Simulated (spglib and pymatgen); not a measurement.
A powder of Ca₂Bi is tetragonal.

Simulated powder pattern, Cu Kα, λ = 1.54184 Å (kinematic, ideal powder, no thermal factors, no anomalous dispersion; the 18 strongest lines at most, above 1 %, up to 2θ = 90°):

```
2θ (°)  I/Imax (%)
------  ----------
19.02           80
20.88           35
24.14           59
25.98           63
28.05           23
32.13           23
33.56          100
37.06           50
41.55           31
41.98           23
42.92           23
44.72           25
49.45           14
53.42           17
56.89           26
63.08           15
64.58           30
75.48           18
```

### Question
Assign Miller indices and find the cell.

### Answer
Centring I, a = 4.8511 Å, b = 4.8511 Å, c = 17.0153 Å, α = 90.00°, β = 90.00°, γ = 90.00°. Lines: 19.02° (101), 20.88° (004), 24.14° (103), 25.98° (110), 28.05° (112), 32.13° (105), 33.56° (114), 37.06° (200), 41.55° (107), 41.98° (211), 42.92° (204), 44.72° (213), 49.45° (206), 53.42° (220), 56.89° (217), 63.08° (1 0 11), 64.58° (314), 75.48° (2 1 11). The structure behind the pattern has space group I4/mmm (No. 139); the lines alone need not fix it.

The structure is the DFT-relaxed one (GGA, GGA+U or r2SCAN) of Materials Project entry mp-569535. Worked out with spglib and pymatgen to 0.01 Å.
